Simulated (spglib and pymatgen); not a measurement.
Simulated powder pattern, Co Kα, λ = 1.79026 Å (kinematic, ideal powder, no thermal factors, no anomalous dispersion; the 14 strongest lines at most, above 1 %, up to 2θ = 90°):

```json
[
 {"2θ (°)": "28.84", "I/Imax (%)": "31"},
 {"2θ (°)": "32.93", "I/Imax (%)": "57"},
 {"2θ (°)": "35.28", "I/Imax (%)": "47"},
 {"2θ (°)": "36.95", "I/Imax (%)": "33"},
 {"2θ (°)": "37.25", "I/Imax (%)": "34"},
 {"2θ (°)": "38.90", "I/Imax (%)": "87"},
 {"2θ (°)": "40.40", "I/Imax (%)": "50"},
 {"2θ (°)": "41.63", "I/Imax (%)": "100"},
 {"2θ (°)": "42.65", "I/Imax (%)": "69"},
 {"2θ (°)": "43.60", "I/Imax (%)": "87"},
 {"2θ (°)": "44.06", "I/Imax (%)": "82"},
 {"2θ (°)": "48.61", "I/Imax (%)": "68"},
 {"2θ (°)": "62.99", "I/Imax (%)": "26"},
 {"2θ (°)": "63.72", "I/Imax (%)": "33"}
]
```

**Question.** Pick the candidate that matches the pattern.
A. Ti3Ga, I4/mmm (No. 139), a = b = 3.9040 Å, c = 8.5273 Å, α = β = γ = 90.00°
B. GaSb, P6₃mc (No. 186), a = b = 4.3205 Å, c = 7.1330 Å, α = β = 90.00°, γ = 120.00°
C. Tb3Ga5, Pnma (No. 62), a = 11.4503 Å, b = 9.6423 Å, c = 6.1153 Å, α = β = γ = 90.00°
D. GaAg3, P-6m2 (No. 187), a = b = 2.9379 Å, c = 9.1161 Å, α = β = 90.00°, γ = 120.00°

**Answer.** C, Tb3Ga5, Pnma (No. 62), a = 11.4503 Å, b = 9.6423 Å, c = 6.1153 Å, α = β = γ = 90.00°

Other candidates: GaAg3, DFT-relaxed, Materials Project mp-1224795; GaSb, DFT-relaxed, Materials Project mp-1018059; Ti3Ga, DFT-relaxed, Materials Project mp-972069.

The structure is the DFT-relaxed one (GGA, GGA+U or r2SCAN) of Materials Project entry mp-1197290. Worked out with spglib and pymatgen to 0.01 Å.
